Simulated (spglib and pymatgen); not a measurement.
```
TiBe2
1.0
    0.00000     3.21886     3.21886
    3.21886     0.00000     3.21886
    3.21886     3.21886     0.00000
Ti Be
2 4
Direct
  0.75000   0.75000   0.75000
  0.50000   0.50000   0.50000
  0.12500   0.62500   0.12500
  0.12500   0.12500   0.12500
  0.62500   0.12500   0.12500
  0.12500   0.12500   0.62500
```

Q: Compute the reciprocal basis b1, b2, b3 (a_i·b_j = 2π δ_ij).

A: rows in 1/Å:
```
-0.9760   0.9760   0.9760
 0.9760  -0.9760   0.9760
 0.9760   0.9760  -0.9760
```

Zone volume 3.719 Å⁻³.

Q: Reduce the Γ-centred 6×6×6 Monkhorst–Pack mesh by symmetry and time reversal: how many points are left?

A: 16 of 216.

Q: Which high-symmetry points and path would a band plot use?

A: This is not unique; one that fits is the path of Hinuma et al. (seekpath, lattice type cF2): Γ–X, X–U, K–Γ, Γ–L, L–W, W–X.

```tsv
point	k1	k2	k3
Γ	0.0000	0.0000	0.0000
X	0.5000	0.0000	0.5000
U	0.6250	0.2500	0.6250
K	0.3750	0.3750	0.7500
L	0.5000	0.5000	0.5000
W	0.5000	0.2500	0.7500
```

The structure is the DFT-relaxed one (GGA, GGA+U or r2SCAN) of Materials Project entry mp-2749. By spglib and pymatgen, symprec 0.01 Å.
